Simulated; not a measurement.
C4H12OSeSi, singlet, geometry from GFN2-xTB, with bond 18-16 at 2.4 times its length; CASSCF(2,3)/STO-3G run with an electronic-structure code.

Input for the program:
Input for the program:
```yaml
crystal:
  periodic: [false, false, false]
  atoms:
    - {symbol: Se, position_ang: [-0.24067570, -0.64019129, 0.70163862]}
    - {symbol: C, position_ang: [1.43309746, -0.36356890, -0.38750164]}
    - {symbol: C, position_ang: [2.51508349, -1.17131488, 0.31658850]}
    - {symbol: C, position_ang: [1.16975273, -0.88017385, -1.79149476]}
    - {symbol: C, position_ang: [1.76027724, 1.12006968, -0.39528194]}
    - {symbol: H, position_ang: [3.45394064, -1.08625848, -0.22890579]}
    - {symbol: H, position_ang: [2.23962728, -2.22463768, 0.36676971]}
    - {symbol: H, position_ang: [2.67188330, -0.80734217, 1.33156811]}
    - {symbol: H, position_ang: [0.96945675, -1.94990571, -1.77624433]}
    - {symbol: H, position_ang: [0.30751682, -0.37301747, -2.21958693]}
    - {symbol: H, position_ang: [2.03290298, -0.69609872, -2.43015348]}
    - {symbol: H, position_ang: [0.93869758, 1.68514367, -0.83139440]}
    - {symbol: H, position_ang: [1.93470366, 1.48291774, 0.61626120]}
    - {symbol: H, position_ang: [2.65573266, 1.30308566, -0.98841644]}
    - {symbol: O, position_ang: [-1.34093855, 0.36584742, -0.35990806]}
    - {symbol: Si, position_ang: [-2.28430691, 1.66267060, -0.08025402]}
    - {symbol: H, position_ang: [-3.42746459, 1.29589210, 0.75483622]}
    - {symbol: H, position_ang: [-3.10369403, 2.38044328, -3.40908793]}
    - {symbol: H, position_ang: [-1.52976559, 2.74074209, 0.56578133]}
basis:
  gaussian:
    orbitals: STO-3G
hamiltonian:
  xc: hf
magnetization: {spin_polarized: false}
correlation: {active_space: {window: {electrons: 2, orbitals: 3}}}
```

What the program printed (banner, timings and long lists left out):

```
Functional definition: HF
808 factors; integrals over basis functions are off by at most 3.8e-5 eV
mean field evaluation 1: about -78613.9128 eV, gradient 2.6e1 eV
mean field evaluation 2: about -78614.2445 eV, gradient 2.6e1 eV
mean field evaluation 4: about -78617.9648 eV, gradient 1.3e1 eV
mean field evaluation 8: about -78620.9542 eV, gradient 1.6e-1 eV
mean field evaluation 16: about -78619.3163 eV, gradient 1.0e0 eV
mean field -78620.95106738 eV, -2889.2666605317 hartree, gradient 1.1e-6 eV, S^2 0.000000; 2 other end points of the search recorded, 0 dependent functions left out
reference -78620.95106738 eV, -2889.2666605317 hartree; 46, 46 occupied and 18, 18 virtual orbitals, 808 factors
state -78626.06264819 eV, -2889.4545076615 hartree
Total energy: -78626.06264819 eV, -2889.4545076615 hartree
```
